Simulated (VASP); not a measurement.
**A VASP study of CoSBr (BEEF-vdW): structure first, properties next**

Wanted: the relaxed cell of CoSBr and its properties. The steps: rough relaxation of the start cell, relaxing cell and atoms (BEEF-vdW), density, ELF and potential (BEEF-vdW), band structure (BEEF-vdW), total and projected DOS (BEEF-vdW), elastic tensor by finite strains (BEEF-vdW), band structure (r2SCAN) and field gradients at the nuclei (BEEF-vdW). The cell is invented: it takes the structure of a Materials Project entry for CoSI (space group 8 there), with some of its atoms replaced by other elements, volume scaled by an estimate. It may not be a known or stable phase. The atoms of the start are displaced at random from the sites of a Cm cell.

Program: VASP 6.6.1. Level of theory: BEEF-vdW, spin-polarised from a ferromagnetic start (one magnetic atom a cell); plane waves and PAW (Br, Co, S), in the first sound run; inputs show where later runs differ. Results are calculated unless marked as measured.

## 1. Set-up

Before any relaxation, the start is as follows. The structure is triclinic, space group P1 (No. 1). The conventional cell has a = 3.338 Å, b = 3.340 Å, c = 5.754 Å, α = 101.82°, β = 90.00°, γ = 119.98°. Nearest to Br lie 3 Co at 2.44 to 2.47 Å. Nearest to Co lie 3 S at 2.15 to 2.18 Å and 3 Br at 2.44 to 2.47 Å. Nearest to S lie 3 Co at 2.15 to 2.18 Å. It derives from CoSI. It takes the structure of a Materials Project entry for CoSI (space group 8 there), with some of its atoms replaced by other elements, volume scaled by an estimate. Farther neighbours and most contacts between anions are not listed.

## 2. Rough relaxation of the start cell

The start is only an estimate, so a cheap relaxation brings it near a minimum before any careful run. BEEF-vdW is fitted to surface and molecular data. LUSE_VDW switches on a nonlocal correlation term for dispersion.

Contents of INCAR:

```
SYSTEM = CoSBr
PREC = Normal
ENCUT = 400
EDIFF = 1E-05
NELM = 60
ISMEAR = -1
SIGMA = 0.05
LREAL = .FALSE.
ALGO = Fast
GGA = BF
LUSE_VDW = .TRUE.
ZAB_VDW = -1.8867
LASPH = .TRUE.
NBANDS = 18
ISPIN = 2
MAGMOM = 0 2 0
LMAXMIX = 4
LORBIT = 11
LWAVE = .FALSE.
LCHARG = .FALSE.
IBRION = 2
NSW = 40
ISIF = 3
EDIFFG = -0.04
```

Contents of POSCAR:

```
CoSBr
1.0
    2.8927900000     -1.6690180000      0.0000000000
    2.8927900000      1.6690180000      0.0000000000
   -1.3601880000      0.0000000000      5.5908990000
Br Co S
1 1 1
Direct
    0.7216480000      0.7298600000      0.2404620000
    0.9965820000      0.9918090000      0.9678850000
    0.2930940000      0.2858940000      0.7921290000
```

Contents of KPOINTS:

```
Automatic mesh
0
Gamma
6 6 3
0 0 0
```

PAW data sets: Br, Co and S (PBE family, release 64).

Command:

```bash
$ mpirun -np 1 vasp_std
```

The log of the run:

```text
[banner, memory and clock lines left out]
running    1 mpi-ranks, on    1 nodes
 distrk:  each k-point on    1 cores,    1 groups
 distr:  one band on    1 cores,    1 groups

 POSCAR found type information on POSCAR BrCoS
 POSCAR found :  3 types and       3 ions

     **************************************************************************
     Initializing libbeef V0.1.3 with the BEEF-vdW functional.
     **************************************************************************

|                                                                             |
|               ----> ADVICE to this user running VASP <----                  |
|                                                                             |
|     You have switched on vdW-DFT.                                           |
|     This routine was written and supplied by Jiri Klimes. We recommend      |
|     that you carefully read and cite the following publications:            |
|       J. Klimes, D.R. Bowler, A. Michelides                                 |
|          J. Phys.: Cond Matt. 22 022201 (2010)                              |
|       J. Klimes, D.R. Bowler, A. Michelides                                 |
|          Phys. Rev. B. 83, 195131 (2011)                                    |
|     and references therein.                                                 |
|                                                                             |

|                                                                             |
|               ----> ADVICE to this user running VASP <----                  |
|                                                                             |
|     You enforced a specific xc type in the INCAR file but a different       |
|     [... a line on the potential file left out ...]
|     I HOPE YOU KNOW WHAT YOU ARE DOING!                                     |
|                                                                             |

 LDA part: xc-table for (Slater+PW92), standard interpolation
 POSCAR, INCAR and KPOINTS ok, starting setup
 FFT: planning ... GRIDC
 FFT: planning ... GRID_SOFT
 FFT: planning ... GRID
 WAVECAR not read
 entering main loop
       N       E                     dE             d eps       ncg     rms          rms(c)
DAV:   1     0.134082298976E+03    0.13408E+03   -0.83091E+03  4032   0.987E+02
DAV:   2     0.291251185597E+01   -0.13117E+03   -0.12502E+03  4320   0.233E+02
DAV:   3    -0.815560131579E+01   -0.11068E+02   -0.10892E+02  5194   0.766E+01
DAV:   4    -0.835116322341E+01   -0.19556E+00   -0.19519E+00  5104   0.108E+01
DAV:   5    -0.835617477663E+01   -0.50116E-02   -0.50107E-02  5790   0.168E+00    0.157E+01
RMM:   6    -0.118646562912E+02   -0.35085E+01   -0.16377E+01  4032   0.435E+01    0.231E+01
RMM:   7    -0.743468452510E+01    0.44300E+01   -0.53383E+00  4032   0.246E+01    0.640E+00
RMM:   8    -0.752085420577E+01   -0.86170E-01   -0.19381E-01  4032   0.299E+00    0.300E+00
RMM:   9    -0.753631251630E+01   -0.15458E-01   -0.56719E-02  4032   0.208E+00    0.145E+00
RMM:  10    -0.754039945963E+01   -0.40869E-02   -0.24956E-02  4032   0.107E+00    0.499E-01
RMM:  11    -0.754174651779E+01   -0.13471E-02   -0.46129E-03  4127   0.635E-01    0.162E-01
RMM:  12    -0.754224738065E+01   -0.50086E-03   -0.19089E-03  4043   0.317E-01    0.966E-02
RMM:  13    -0.754238287633E+01   -0.13550E-03   -0.48460E-04  4362   0.168E-01    0.544E-02
RMM:  14    -0.754242988768E+01   -0.47011E-04   -0.12478E-04  4090   0.928E-02    0.217E-02
RMM:  15    -0.754244119714E+01   -0.11309E-04   -0.35855E-05  3272   0.493E-02    0.116E-02
RMM:  16    -0.754244390945E+01   -0.27123E-05   -0.10894E-05  2689   0.300E-02
   1 F= -.75424439E+01 E0= -.75401684E+01  d E =-.754244E+01  mag=     0.0000
 curvature:   0.00 expect dE= 0.000E+00 dE for cont linesearch  0.000E+00
 trial: gam= 0.00000 g(F)=  0.314E+00 g(S)=  0.475E+00 ort = 0.000E+00 (trialstep = 0.100E+01)
 search vector abs. value=  0.788E+00
 bond charge predicted
       N       E                     dE             d eps       ncg     rms          rms(c)
DAV:   1    -0.119159358338E+02   -0.43735E+01   -0.94864E+01  4322   0.116E+02    0.194E+01
RMM:   2    -0.238701668945E+02   -0.11954E+02   -0.25378E+01  4353   0.378E+01    0.328E+01
RMM:   3    -0.805728065340E+01    0.15813E+02   -0.15904E+01  4032   0.468E+01    0.696E+00
RMM:   4    -0.774058689709E+01    0.31669E+00   -0.11950E+00  4032   0.743E+00    0.534E+00
RMM:   5    -0.764771890347E+01    0.92868E-01   -0.31716E-01  4032   0.413E+00    0.336E+00
RMM:   6    -0.759978601512E+01    0.47933E-01   -0.18341E-01  4032   0.388E+00    0.151E+00
RMM:   7    -0.759663596535E+01    0.31500E-02   -0.66780E-02  4145   0.209E+00    0.825E-01
RMM:   8    -0.760033667742E+01   -0.37007E-02   -0.24466E-02  4041   0.110E+00    0.151E-01
RMM:   9    -0.760062023406E+01   -0.28356E-03   -0.53220E-03  4458   0.509E-01    0.178E-01
RMM:  10    -0.760069742567E+01   -0.77192E-04   -0.82140E-04  4642   0.182E-01    0.167E-01
RMM:  11    -0.760069303056E+01    0.43951E-05   -0.44837E-05  3312   0.506E-02
   2 F= -.76006930E+01 E0= -.76006006E+01  d E =-.582491E-01  mag=    -0.0000
[... from here on, the cycles between the ionic steps are left out ...]
   3 F= -.77382556E+01 E0= -.77379424E+01  d E =-.195812E+00  mag=     0.0000
   4 F= -.77382669E+01 E0= -.77379434E+01  d E =-.195823E+00  mag=    -0.0000
   5 F= -.76939332E+01 E0= -.76930813E+01  d E =-.151489E+00  mag=    -0.0000
   6 F= -.77381853E+01 E0= -.77378521E+01  d E =-.195741E+00  mag=    -0.0000
   7 F= -.77475926E+01 E0= -.77474042E+01  d E =-.940727E-02  mag=     0.0000
   8 F= -.77522229E+01 E0= -.77521380E+01  d E =-.140376E-01  mag=     0.0000
   9 F= -.77589838E+01 E0= -.77589001E+01  d E =-.676090E-02  mag=     0.0000
  10 F= -.77637671E+01 E0= -.77636790E+01  d E =-.115442E-01  mag=    -0.0000
  11 F= -.77632651E+01 E0= -.77631739E+01  d E =-.110422E-01  mag=     0.0000
  12 F= -.77636662E+01 E0= -.77635768E+01  d E =-.114432E-01  mag=     0.0000
  13 F= -.77637525E+01 E0= -.77636639E+01  d E =-.115296E-01  mag=    -0.0000
  14 F= -.77693712E+01 E0= -.77692771E+01  d E =-.561874E-02  mag=     0.0000
  15 F= -.77695482E+01 E0= -.77694525E+01  d E =-.579565E-02  mag=     0.0000
  16 F= -.77727176E+01 E0= -.77726413E+01  d E =-.316943E-02  mag=     0.0000
  17 F= -.77739392E+01 E0= -.77738765E+01  d E =-.439106E-02  mag=    -0.0000
  18 F= -.77715021E+01 E0= -.77714586E+01  d E =-.195396E-02  mag=    -0.0000
  19 F= -.77738277E+01 E0= -.77737729E+01  d E =-.427952E-02  mag=    -0.0000
 curvature:  -1.26 expect dE=-0.169E-02 dE for cont linesearch -0.237E-03
 ZBRENT: interpolating
 opt :   1.4402  next Energy=    -7.774064 (dE=-0.452E-02)
 bond charge predicted
       N       E                     dE             d eps       ncg     rms          rms(c)
DAV:   1    -0.777798410919E+01   -0.41585E-02   -0.17878E-01  4736   0.374E+00    0.587E-01
RMM:   2    -0.779061813367E+01   -0.12634E-01   -0.48123E-02  4032   0.222E+00    0.115E+00
RMM:   3    -0.777402901965E+01    0.16589E-01   -0.22001E-02  4032   0.164E+00    0.184E-01
RMM:   4    -0.777395183589E+01    0.77184E-04   -0.21635E-03  4032   0.370E-01    0.541E-02
RMM:   5    -0.777400241360E+01   -0.50578E-04   -0.52658E-04  4034   0.220E-01    0.627E-02
RMM:   6    -0.777398754623E+01    0.14867E-04   -0.13839E-04  3950   0.114E-01    0.228E-02
RMM:   7    -0.777399156185E+01   -0.40156E-05   -0.37592E-05  3664   0.634E-02
  20 F= -.77739916E+01 E0= -.77739321E+01  d E =-.444340E-02  mag=    -0.0000
 curvature:  -0.67 expect dE=-0.416E-03 dE for cont linesearch -0.126E-04
 trial: gam= 0.15745 g(F)=  0.137E-03 g(S)=  0.487E-03 ort =-0.779E-03 (trialstep = 0.819E+00)
 search vector abs. value=  0.118E-02
 reached required accuracy - stopping structural energy minimisation
```

Elapsed: 4.8 min, on 1 MPI rank of Intel Xeon 6975P-C (Granite Rapids), shared host; peak memory 0.29 GiB.

The logs omit lines about the potential files and the build; timing stands in the text.

OUTCAR, selected parts (step 2):

```text
ion  position               nearest neighbor table
   1  0.722  0.730  0.240-   2 2.44   2 2.45   2 2.47
   2  0.997  0.992  0.968-   3 2.15   3 2.16   3 2.18   1 2.44   1 2.45   1 2.47
   3  0.293  0.286  0.792-   2 2.15   2 2.16   2 2.18

  LATTYP: Found a base centered monoclinic cell.
 ALAT       =     5.7855800000
 B/A-ratio  =     0.5769578849
 C/A-ratio  =     0.9945378021
 COS(beta)  =    -0.2363908927

 Subroutine GETGRP returns: Found  1 space group operations
 (whereof  1 operations were pure point group operations)

The static configuration has the point symmetry C_1 .

 Found     56 irreducible k-points:

   k-points           NKPTS =     56   k-points in BZ     NKDIM =     56   number of bands    NBANDS=     18

   dimension x,y,z NGX =    16 NGY =   16 NGZ =   28
   dimension x,y,z NGXF=    32 NGYF=   32 NGZF=   56

   ENCUT  =  400.0 eV  29.40 Ry    5.42 a.u.   5.45  5.45  9.38*2*pi/ulx,y,z

   NELECT =      22.0000    total number of electrons

 k-points in reciprocal lattice and weights: Automatic mesh
   0.00000000  0.00000000  0.00000000       0.009
   0.16666667  0.00000000  0.00000000       0.019
  -0.00000000 -0.16666667  0.00000000       0.019
   0.33333333  0.00000000  0.00000000       0.019
  -0.00000000 -0.33333333 -0.00000000       0.019
   0.50000000  0.00000000  0.00000000       0.009
   0.00000000  0.50000000  0.00000000       0.009
   0.16666667  0.16666667  0.00000000       0.019
   0.33333333  0.16666667  0.00000000       0.019
[...]
0.33333333  0.16666667 -0.33333333       0.019
  -0.16666667 -0.16666667  0.33333333       0.019

 average (electrostatic) potential at core
       1 -62.2063       2 -84.8651       3 -87.9085

 E-fermi :   3.9030

 spin component 1
 k-point     1 :       0.0000    0.0000    0.0000
  band No.  band energies     occupation
    ...
      7       2.2771      1.00000
      8       2.2849      1.00000
      9       2.8733      1.00000
     10       2.8947      1.00000
     11       3.5237      0.99949
     12       5.5357      0.00000
     13       5.5720      0.00000
     14       9.1036      0.00000
     15      10.1599      0.00000
     16      12.6352      0.00000
    ...

 k-point     2 :       0.1667    0.0000    0.0000
  band No.  band energies     occupation
    ...
      7       1.7931      1.00000
      8       1.9692      1.00000
      9       2.7327      1.00000
     10       3.0579      1.00000
     11       3.4959      0.99971
     12       4.7811      0.00000
     13       5.3154      0.00000
     14      10.1859      0.00000
     15      10.9501      0.00000
     16      12.2283      0.00000
    ...

 k-point     3 :      -0.0000   -0.1667    0.0000
  band No.  band energies     occupation
    ...
      7       1.8013      1.00000
      8       1.9673      1.00000
      9       2.7269      1.00000
     10       3.0631      1.00000
     11       3.4942      0.99972
     12       4.7745      0.00000
     13       5.3221      0.00000
     14      10.1876      0.00000
     15      10.9578      0.00000
     16      12.2126      0.00000
    ...

 k-point     4 :       0.3333    0.0000    0.0000
  band No.  band energies     occupation
    ...
      7       1.3267      1.00000
      8       1.3890      1.00000
      9       2.6673      1.00000
     10       2.8872      1.00000
     11       3.1119      1.00000
     12       4.5726      0.00000
     13       5.0686      0.00000
     14       9.7921      0.00000
     15      11.0304      0.00000
     16      12.2125      0.00000
    ...

 k-point     5 :      -0.0000   -0.3333   -0.0000
  band No.  band energies     occupation
    ...
      7       1.3404      1.00000
      8       1.3920      1.00000
      9       2.6609      1.00000
     10       2.8890      1.00000
     11       3.1097      1.00000
     12       4.5595      0.00000
     13       5.0768      0.00000
     14       9.8095      0.00000
     15      11.0481      0.00000
     16      12.2233      0.00000
    ...

 k-point     6 :       0.5000    0.0000    0.0000
  band No.  band energies     occupation
    ...
      7       0.8126      1.00000
      8       1.2592      1.00000
      9       2.6411      1.00000
     10       2.6911      1.00000
     11       2.9240      1.00000
     12       4.5996      0.00000
     13       5.0123      0.00000
     14       9.3224      0.00000
     15      10.5742      0.00000
     16      11.8520      0.00000
    ...

Total vdW correction in eV:      3.5589323

  Total       -0.1131497     -0.1183295     -0.0049392     -0.0383752     -0.0062803     -0.0147439
  in kB       -2.9200491     -3.0537242     -0.1274667     -0.9903461     -0.1620763     -0.3804958
  external PRESSURE =      -2.0337467 kB  Pullay stress =       0.0000000 kB

  energy-cutoff  :      400.00
  volume of cell :       62.08
      direct lattice vectors                 reciprocal lattice vectors
     2.929281499 -1.693354860 -0.010083649     0.171006286 -0.294951463  0.037986526
     2.932058591  1.697912385 -0.015761034     0.170550774  0.294800111  0.038679114
    -1.403507170 -0.008427186  6.252820770     0.000705669  0.000267426  0.160086576

 POSITION                                       TOTAL-FORCE (eV/Angst)
 -----------------------------------------------------------------------------------
      3.92935      0.00474      1.39435         0.009875     -0.014775     -0.003008
      4.47588     -0.00793      6.08300         0.005508      0.024928      0.029057
      0.56511     -0.01089      4.97935        -0.015383     -0.010153     -0.026049
 -----------------------------------------------------------------------------------
    total drift:                               -0.007822     -0.001678      0.010620

  FREE ENERGIE OF THE ION-ELECTRON SYSTEM (eV)
  ---------------------------------------------------
  free  energy   TOTEN  =        -7.7739915619 eV

  energy  without entropy=       -7.7738727039  energy(sigma->0) =       -7.77393213

Total vdW correction in eV:      3.5590892

 reached required accuracy - stopping structural energy minimisation

 total charge
# of ion       s       p       d       tot
------------------------------------------
    1        1.641   3.247   0.035   4.924
    2        0.388   0.453   7.347   8.189
    3        1.371   2.310   0.000   3.681
--------------------------------------------------
tot          3.400   6.010   7.383  16.793

 magnetization (x)
# of ion       s       p       d       tot
------------------------------------------
    1       -0.000   0.000  -0.000  -0.000
    2       -0.000   0.000  -0.000  -0.000
    3       -0.000   0.000   0.000   0.000
--------------------------------------------------
tot         -0.000   0.000  -0.000  -0.000

[... 1 further part left out ...]
```

The moments of this start collapse, so this run ends in a non-magnetic state; other starts or orders were not tried. The gap is read on the k-mesh alone, so it is an upper bound where the band edges lie off the mesh, and a coarse mesh can show a gap where there is none. This relaxation is a rough one on cheap settings, only to bring the start near its minimum. The PAW data sets were made with PBE, which is usual practice but a small mismatch for other functionals. After so large a change of volume the plane waves of the start cell no longer fit, so the final stress carries a basis-set error.

Relaxation path:

```csv
step,energy less that of the first step (eV),largest force (eV/Å),pressure (GPa),volume (Å³)
1,0.0000,2.0084,9.19,53.99
2,-0.0582,1.3883,-5.50,62.45
3,-0.1958,0.1785,-0.33,58.25
4,-0.1958,0.1712,-0.46,58.16
5,-0.1515,0.8908,3.06,56.05
6,-0.1957,0.1764,0.13,58.08
7,-0.2051,0.1103,0.26,58.05
8,-0.2098,0.2427,0.85,57.99
9,-0.2165,0.2249,0.36,58.78
10,-0.2213,0.2547,-0.26,60.23
11,-0.2208,0.3005,-0.76,60.73
12,-0.2212,0.2694,-0.79,60.47
13,-0.2213,0.2611,-0.41,60.35
14,-0.2269,0.2045,0.01,60.58
15,-0.2271,0.2256,0.73,60.61
16,-0.2303,0.1300,0.29,61.29
17,-0.2315,0.0516,0.09,61.92
18,-0.2291,0.1332,-0.10,63.18
19,-0.2314,0.0366,-0.36,62.35
20,-0.2315,0.0387,-0.20,62.08
```

```csv
cell as run,before,after,change
a (Å),3.340,3.384,+1.3 %
b (Å),3.340,3.388,+1.5 %
c (Å),5.754,6.408,+11.4 %
α (°),101.82,101.23,-0.6 %
β (°),101.82,101.06,-0.7 %
γ (°),59.97,60.11,+0.2 %
volume (Å³/atom),18.00,20.69,+15.0 %
```

The atoms that moved most (Å, as changes of fractional coordinates times the final cell):

```csv
atom,dx,dy,dz,length
Br1,0.013,-0.010,-0.090,0.092
Co2,0.007,0.004,0.057,0.057
S3,-0.020,0.007,0.034,0.040
```

The relaxed structure:

```
Br Co S
1.0
     2.92928   -1.69335   -0.01008
     2.93206    1.69791   -0.01576
    -1.40351   -0.00843    6.25282
Br Co S
1 1 1
Cartesian
  3.9294 0.0047 1.3943
  4.4759 -0.0079 6.0830
  0.5651 -0.0109 4.9793
```

A gap read on the k-mesh alone can miss the band edges.

Numbers from this step:

```yaml
electrons: 22
bands: 18
irreducible_k_points: 56
symmetry_operations: 1
free_energy_toten: -7.774 eV
energy_at_zero_smearing: -7.774 eV
fermi_energy: 3.903 eV
pressure: -0.2034 GPa
metallic_judged_on_the_points_sampled: no
valence_top_at_k: 0.1667, 0, 0.3333
conduction_bottom_at_k: -0.3333, 0.3333, 0
least_direct_gap_at_k: -0.3333, 0.3333, 0
scf_cycles_over_all_ionic_steps: 181
gap_on_the_k_mesh: 0.6843 eV
least_direct_gap_on_the_k_mesh: 1.096 eV
```

The spin moment in the PAW sphere vanishes on all atoms.

It ends with a largest force of 0.039 eV/Å and a pressure of -0.20 GPa.

[end of part 1 of 6]

[Lines on the potential files, build, host, timing and source positions are cut from VASP's logs without a mark.]

[Logs are printed without paths, hosts, clocks, repeated set-up lines and the standing remarks that a program may print on its own settings, such as how far it seeks lower states.]

[Hosts, paths, dates, database ids (printed as entryN), source tags and the programs' standing remarks are cut or masked in the printed files.]

[A measured line is paired with the nearest computed mode of its activity, which favours agreement.]

[In band tables of VASP the shares of atoms and orbitals are scaled to a sum of 1 inside the atoms' spheres.]
